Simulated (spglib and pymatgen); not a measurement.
**Ba(AsRh)2 in I4/mmm**

Space group I4/mmm (No. 139); a = 4.061 Å, b = 4.061 Å, c = 13.060 Å, α = 90.00°, β = 90.00°, γ = 90.00°

```json
[
 {"atom": "Ba", "site": "2a", "symmetry": "4/mmm", "x": "0.0000", "y": "0.0000", "z": "0.0000"},
 {"atom": "As", "site": "4e", "symmetry": "4mm", "x": "0.0000", "y": "0.0000", "z": "0.3548"},
 {"atom": "Rh", "site": "4d", "symmetry": "-4m2", "x": "0.0000", "y": "0.5000", "z": "0.2500"}
]
```

All Rh atoms are moved by 0.15 Å along [010], the rest is kept.

Problem. What space group results, and how do the sites split?

Solution. Orthorhombic, point group mm2 (order 4, from 16), Pearson symbol oI10. Sites in one of the equivalent settings:

Space group Imm2 (No. 44); a = c = 4.061 Å, b = 13.060 Å, α = β = γ = 90.00°

```tsv
atom	site	symmetry	x	y	z
Ba	2a	mm2	0.0000	0.0000	0.0000
As	4d	m..	0.0000	0.3548	0.0000
Rh	4d	m..	0.0000	0.2500	0.5369
```

Coordinates from mp-568113 of the Materials Project (computed, not measured). By spglib and pymatgen, symprec 0.01 Å.
